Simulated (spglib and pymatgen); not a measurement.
Film: Zr6CoBi2, P-62m (No. 189), a = b = 7.9101 Å, c = 3.6648 Å, α = β = 90.00°, γ = 120.00°.

Substrate: Ge, Fd-3m, origin choice 1 (No. 227), a = b = c = 5.6749 Å, α = β = γ = 90.00°; face (111).

Q: How well do low-index faces of Zr6CoBi2 match Ge (111)? Give a small common cell within about 3 % in length and 1 % in angle.

A: This is not unique; one that fits is lattice matching after Zur and McGill, cells up to 250 Å², about 3 % in length and 1 % in angle, strain as put on the film; geometry alone, chemistry at the interface ignored.

```csv
film face,film meshes,substrate meshes,area (Å²),side 1 (Å),side 2 (Å),angle (°),strain 1 (%),strain 2 (%)
(001),1,4,55.8,8.03,8.03,60.0,+1.5,+1.5
(100),none,–,–,–,–,–,–,–
(110),none,–,–,–,–,–,–,–
(101),none,–,–,–,–,–,–,–
```

Ge: Structure: Materials Project mp-32, relaxed with DFT.

Coordinates from mp-1206046 of the Materials Project (computed, not measured). Analysis: spglib and pymatgen, 0.01 Å.
